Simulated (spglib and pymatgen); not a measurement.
HoAu₂: a form to analyse

An unreduced description of a crystal follows.

```xyz
3
Lattice="-1.8517 5.5552 -4.4852 1.8517 -1.8517 -4.4852 -3.7035 3.7035 0.0000" Properties=species:S:1:pos:R:3 pbc="T T T"
Au    -3.4634     7.1436    -7.9978
Au    -3.4634     7.1436    -5.0449
Ho    -1.6117     5.2919    -6.5213
```

**Question.** Determine the space group and list the independent atoms.

**Answer.** Tetragonal, point group 4/mmm, Pearson symbol tI6; the primitive cell holds 3 atoms. Sites, in one of the equivalent choices of origin:

Space group I4/mmm (No. 139); a = 3.703 Å, b = 3.703 Å, c = 8.970 Å, α = 90.00°, β = 90.00°, γ = 90.00°

```
atom  site  symmetry       x       y       z
----  ----  --------  ------  ------  ------
Ho      2a     4/mmm  0.0000  0.0000  0.0000
Au      4e       4mm  0.0000  0.0000  0.3354
```

Structure: Materials Project mp-990, relaxed with DFT. Analysis: spglib and pymatgen, 0.01 Å.
